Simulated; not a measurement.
System: Ge vacancy in Ti2GeC (P6_3/mmc) (neutral cell). The step: a nearby Ge atom hops onto the vacant site; the atom moves 2.91 Å along (0.94, 0.00, 0.00) of the unit cell; the moving atom starts with neighbours Ge at 2.98, Ge at 3.02, Ge at 3.13, Ge at 3.14, Ge at 3.27; 2 Ti at 2.71, 2 Ti at 2.76, 2 Ti at 2.79 Å and ends with Ge at 2.98, Ge at 3.02, Ge at 3.13, Ge at 3.14, Ge at 3.27; 2 Ti at 2.71, 2 Ti at 2.76, 2 Ti at 2.79 Å. A PBE band (plane-wave PAW, a 2×2×1 k-point mesh through Γ, 72 host sites, 17 SCF runs with any check of the saddle's order, static, no finite-size correction) gives a forward barrier of 0.73 eV. The saddle point's order was not checked, and it lies on a symmetry element of the cell, where a band can be held. Forms of the defect that were not tried may lie lower.

Single points at the band's start and saddle point can refine it. Rough cost of one point, in units of the band's mean SCF on the same machine:

```tsv
Level	Cost of one point
PBE, a 3×3×3 k-point mesh shifted by half a step along c	about 6
r2SCAN at 500 eV, a 2×2×1 k-point mesh through Γ	about 2
```

Problem. Which of these move the barrier by more than 0.1 eV, and how far does each move it?

Solution. Not one does. PBE, a 3×3×3 k-point mesh shifted by half a step along c: -0.01 eV; r2SCAN at 500 eV, a 2×2×1 k-point mesh through Γ: -0.07 eV. Each functional is compared with PBE at the same k-points.

The program is a first-principles code.
